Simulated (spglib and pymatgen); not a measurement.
Space group P-31c (No. 163); a = b = 5.083 Å, c = 9.750 Å, α = β = 90.00°, γ = 120.00°

```
atom  site  symmetry       x       y       z
----  ----  --------  ------  ------  ------
Li      2c       3.2  0.3333  0.6667  0.2500
Ca      2b      -3..  0.0000  0.0000  0.0000
Al      2d       3.2  0.6667  0.3333  0.2500
F      12i         1  0.3758  0.0313  0.1431
```

**Question.** Do the factor-group analysis of the Γ-point phonons.

**Answer.** Point group -3m, 18 atoms in the primitive cell, 54 modes. Γ = 3A1g + 5A2g + 8Eg + 4A1u + 6A2u + 10Eu. Acoustic: A2u + Eu. IR active: 5A2u + 9Eu. Raman active: 3A1g + 8Eg. Silent: 5A2g + 4A1u. (Labels as in phonopy's character tables, standard setting.)

Coordinates from mp-6134 of the Materials Project (computed, not measured). By spglib and pymatgen, symprec 0.01 Å.
